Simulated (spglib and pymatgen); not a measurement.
Space group I4/mmm (No. 139); a = b = 4.357 Å, c = 10.136 Å, α = β = γ = 90.00°

```json
[
 {"atom": "Eu", "site": "2a", "symmetry": "4/mmm", "x": "0.0000", "y": "0.0000", "z": "0.0000"},
 {"atom": "Si", "site": "4e", "symmetry": "4mm", "x": "0.0000", "y": "0.0000", "z": "0.3847"},
 {"atom": "Au", "site": "4d", "symmetry": "-4m2", "x": "0.0000", "y": "0.5000", "z": "0.2500"}
]
```

Q: Which reflections appear in the electron diffraction pattern down [110]?

A: one of each Friedel pair, out to 0.79 1/Å (kinematic intensities, thin crystal, no double diffraction; above 0.5 % of the strongest):

| hkl | g (1/Å) | d (Å) | I (%) |
|---|---|---|---|
| 002 | 0.197 | 5.068 | 9.2 |
| 1 -1 2 | 0.380 | 2.633 | 100 |
| 1 -1 -2 | 0.380 | 2.633 | 100 |
| 004 | 0.395 | 2.534 | 51 |
| 1 -1 4 | 0.511 | 1.957 | 21 |
| 1 -1 -4 | 0.511 | 1.957 | 21 |
| 006 | 0.592 | 1.689 | 9.7 |
| 2 -2 0 | 0.649 | 1.540 | 58 |
| 1 -1 6 | 0.675 | 1.481 | 33 |
| 1 -1 -6 | 0.675 | 1.481 | 33 |
| 2 -2 2 | 0.679 | 1.474 | 4.8 |
| 2 -2 -2 | 0.679 | 1.474 | 4.8 |
| 2 -2 4 | 0.760 | 1.316 | 20 |
| 2 -2 -4 | 0.760 | 1.316 | 20 |
| 008 | 0.789 | 1.267 | 37 |

The structure is the DFT-relaxed one (GGA, GGA+U or r2SCAN) of Materials Project entry mp-21229. By spglib and pymatgen, symprec 0.01 Å.
